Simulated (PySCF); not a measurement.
Gas-phase reaction: 2 GeH4 + 3 Cl2 = 2 GeHCl3 + 3 H2

Computed with PySCF and rigid-rotor harmonic-oscillator thermochemistry at 1 bar. † marks an energy on the PBE0/def2-TZVP geometry and frequencies; other levels use their own. MP2 freezes the core. 6-31G* has spherical d functions here. All species are closed-shell singlets. B3LYP is the form with VWN-RPA correlation. Ge: all electrons, no relativistic terms. MP2 isn't extrapolated to the basis-set limit; its ΔH°(298 K) is -969.7 kJ in def2-SVP and -964.8 kJ in def2-TZVPP. The harmonic model lacks anharmonicity and excited electronic states, which grow with temperature; levels with a mode under 35 cm⁻¹ are left out.

```
level              ΔE electronic, kJ  ΔH°(298 K), kJ  ΔS°(298 K), J/K  ΔG°(1400 K), kJ
-----------------  -----------------  --------------  ---------------  ---------------
B3LYP/6-31G*                    -872            -879              -52             -845
B3LYP/def2-TZVP†                -834            -844              -52             -810
MP2/def2-SVP†                   -960            -970              -52             -937
MP2/def2-TZVPP†                 -955            -965              -52             -932
r2SCAN/def2-TZVP†               -901            -910              -52             -877
```
ΔH° is lowest at MP2/def2-SVP† and highest at B3LYP/def2-TZVP†. No reference value is set beside these.
